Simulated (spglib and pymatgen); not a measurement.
```cif
data_Dy2Ru4Si4
_chemical_formula_sum 'Dy2 Si4 Ru4'
_space_group_name_H-M_alt 'I4/mmm'
_space_group_IT_number 139
_space_group_name_Hall '-I 4 2'
_cell_length_a 4.16296
_cell_length_b 4.16296
_cell_length_c 9.51921
_cell_angle_alpha 90.000
_cell_angle_beta 90.000
_cell_angle_gamma 90.000
loop_
_atom_site_label
_atom_site_type_symbol
_atom_site_symmetry_multiplicity
_atom_site_Wyckoff_symbol
_atom_site_fract_x
_atom_site_fract_y
_atom_site_fract_z
_atom_site_occupancy
Dy1 Dy 2 a 0.00000 0.00000 0.00000 1
Si1 Si 4 e 0.00000 0.00000 0.36771 1
Ru1 Ru 4 d 0.00000 0.50000 0.25000 1
```

**Question.** What layers does a cut along (001) meet, and what is the surface unit cell?

**Answer.** Surface mesh 4.163 Å × 4.163 Å, angle 90.0°, area 17.33 Å². The stacking repeats (up to a lateral shift) every 4.760 Å. Layers (atoms within 0.1 Å grouped), per mesh:

| layer | height (Å) | atoms | gap to next (Å) |
|---|---|---|---|
| 1 | 0.00 | Si | 1.12 |
| 2 | 1.12 | Ru2 | 1.12 |
| 3 | 2.24 | Si | 1.26 |
| 4 | 3.50 | Dy | 1.26 |

Structure: Materials Project mp-4177, relaxed with DFT. By spglib and pymatgen, symprec 0.01 Å.
